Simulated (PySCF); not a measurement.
Gas-phase reaction: K2 + Cl2 ⇌ 2 KCl

Method: PySCF energies plus ideal-gas RRHO corrections (1 bar). 'Table' is the NASA 1993 thermochemical table (part measured, part estimated). After a fit of one offset per element over all species, the range-separated, M06-2X, PBE0/def2-QZVP and CCSD(T)/def2-TZVPP enthalpies, where run, lie to one side of the table for K2 (-20 kJ/mol): a fault of the table's entry, another state or a shared error of the levels is possible; this was not checked at source. † marks an energy on the PBE0/def2-TZVP geometry and frequencies. CCSD(T) freezes the core. All species are closed-shell singlets. For K the outer core is correlated in a valence basis, which is rough. CCSD(T) isn't extrapolated to the basis-set limit. The table's entry may be an old estimate for K2 (not checked at source).

BLYP/def2-TZVP† gives ΔH°(298 K) = -496.9 kJ.

### Question
What does CCSD(T)/def2-SVP† give, and where does the table lie?

### Answer
CCSD(T)/def2-SVP†: -478.3 kJ. Table: -553.0 kJ.
